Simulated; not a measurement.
Eight cases of bond dissociation energy of first-row species (electronic energies, kJ/mol), geometries: B3LYP-D3(BJ)/def2-TZVP. Functionals by the program in def2-TZVPD; columns hold the difference against the high level (AFQMC by cisd_afqmc): A = CCSD(T)/CBS(cc-pVQZ,cc-pV5Z) + [CCSDT(Q) - CCSD(T)]/cc-pVDZ + core + X2C; B = CCSD(T)/CBS(cc-pVQZ,cc-pV5Z) + [CCSDT(Q) - CCSD(T)]/cc-pVTZ + core + X2C; C = CCSD(T)/CBS(cc-pVTZ,cc-pVQZ) + [CCSDT(Q) - CCSD(T)]/cc-pVDZ + core + X2C; D = CCSD(T)/CBS(cc-pVTZ,cc-pVQZ) + [CCSDT(Q) - CCSD(T)]/cc-pVTZ + [CCSDTQ - CCSDT(Q)]/cc-pVDZ + core + X2C. The cases were drawn at random from those of this class that have a high level and all functionals, leaving out states under which another spin lies or may lie. Left out are anions, K, Ca, elements past Kr, ionisation of Li, Na and Mg, pi-pi* triplets of linear molecules and other triplets made from a closed-shell parent. Runs that doubt their state, and full CI more than 15 mEh from coupled cluster, are set aside; a case stays where another high level and all functionals remain. AFQMC serves as high level only in triple zeta or larger, with a steady walk, a bar under 0.8 kcal/mol and agreement with other high levels or trials where they ran; where none ran, an unstable determinant or (outside 3d species) a high T1 diagnostic also bars it, so strongly correlated cases are thinned. No case was kept or dropped by the size of a functional's miss. Each difference is the functional minus the high level; affinities count positive where energy is released, gaps as the second state minus the first. Radicals and triplets start from unrestricted determinants; spin-orbit coupling is neglected. CBS(X,Y): correlation extrapolated as X^-3, Hartree-Fock from the larger set (Q,5: extrapolated as (X+1)exp(-9√X)). A bracket is a step between two methods taken in the basis named. The functionals are non-relativistic, so their misses hold any scalar relativity. Double hybrids freeze cores in their MP2 part. 'core' is core correlation in cc-pwCVTZ, 'X2C' scalar relativity in cc-pVTZ-DK, both at CCSD(T). For partners of very few electrons the exact lower level stands in for a higher one. The restricted determinant of C4H2 (C#CC#C, singlet) is unstable towards broken spin symmetry in at least one set run. The restricted determinant of C2N2 (N#CC#N, singlet) is unstable towards broken spin symmetry in at least one set run. The UHF reference of C2H3 ([CH]=C, doublet) is spin-contaminated (<S^2> up to 0.19 over the pure value in the sets run). The UHF reference of C2H ([C]#C, doublet) is spin-contaminated (<S^2> up to 0.36 over the pure value in the sets run). The UHF reference of C2H2N ([C-]#[N+][CH2], doublet) is spin-contaminated (<S^2> up to 0.08 over the pure value in the sets run). The UHF reference of CN ([C]#N, doublet) is spin-contaminated (<S^2> up to 0.37 over the pure value in the sets run). The UHF reference of C2H2F (C=[C]F, doublet) is spin-contaminated (<S^2> up to 0.18 over the pure value in the sets run).

| case | level | value |
|---|---|---|
| C3H6 (prop-1-ene, SMILES C=CC) → C2H3 (SMILES [CH]=C, doublet) + CH3 (SMILES [CH3], doublet) | C | 451.3 |
| C4H2 (SMILES C(C#C)#C) → 2 C2H (SMILES [C]#C, doublet) | A | 691.7 |
| BNH4 (SMILES BN) → BNH3 (SMILES B[NH], doublet) + H (doublet) | D | 512.2 |
| C3H5N (SMILES [N+](CC)#[C-]) → CH3 (SMILES [CH3], doublet) + C2H2N (SMILES [C-]#[N+][CH2], doublet) | A | 386.5 |
| C2N2 (SMILES N#CC#N) → 2 CN (SMILES [C]#N, doublet) | B | 580.4 |
| C2H2F2 (SMILES FC(F)=C) → C2H2F (SMILES C=[C]F, doublet) + F (doublet) | A | 553.2 |
| CH3BF2O (difluoro(methoxy)borane, SMILES COB(F)F) → BF2 (SMILES F[B]F, doublet) + CH3O (SMILES C[O], doublet) | C | 606.9 |
| C2H7N (SMILES CNC) → C2H6N (SMILES [CH2]NC, doublet) + H (doublet) | C | 417.5 |

Predict the difference of PBE, B2PLYP, CAM-B3LYP for each case and sum up.


| case | PBE | B2PLYP | CAM-B3LYP |
|---|---|---|---|
| C3H6 (prop-1-ene, SMILES C=CC) → C2H3 (SMILES [CH]=C, doublet) + CH3 (SMILES [CH3], doublet) | -8.5 | -14.1 | -16.5 |
| C4H2 (SMILES C(C#C)#C) → 2 C2H (SMILES [C]#C, doublet) | 34.5 | 23.2 | 16.9 |
| BNH4 (SMILES BN) → BNH3 (SMILES B[NH], doublet) + H (doublet) | -33.9 | -13.5 | -13.9 |
| C3H5N (SMILES [N+](CC)#[C-]) → CH3 (SMILES [CH3], doublet) + C2H2N (SMILES [C-]#[N+][CH2], doublet) | -22.2 | -18.9 | -23.6 |
| C2N2 (SMILES N#CC#N) → 2 CN (SMILES [C]#N, doublet) | 21.8 | 25.6 | 42.6 |
| C2H2F2 (SMILES FC(F)=C) → C2H2F (SMILES C=[C]F, doublet) + F (doublet) | 9.0 | -12.0 | -5.8 |
| CH3BF2O (difluoro(methoxy)borane, SMILES COB(F)F) → BF2 (SMILES F[B]F, doublet) + CH3O (SMILES C[O], doublet) | -46.0 | -24.3 | -27.3 |
| C2H7N (SMILES CNC) → C2H6N (SMILES [CH2]NC, doublet) + H (doublet) | -26.1 | -15.2 | -14.6 |
PBE: mean -8.9, mean absolute 25.3, median absolute 24.2, largest -46.0; B2PLYP: mean -6.2, mean absolute 18.3, median absolute 17.0, largest +25.6; CAM-B3LYP: mean -5.3, mean absolute 20.2, median absolute 16.7, largest +42.6 kJ/mol. PBE lies above in 3 and below in 5 of the eight.
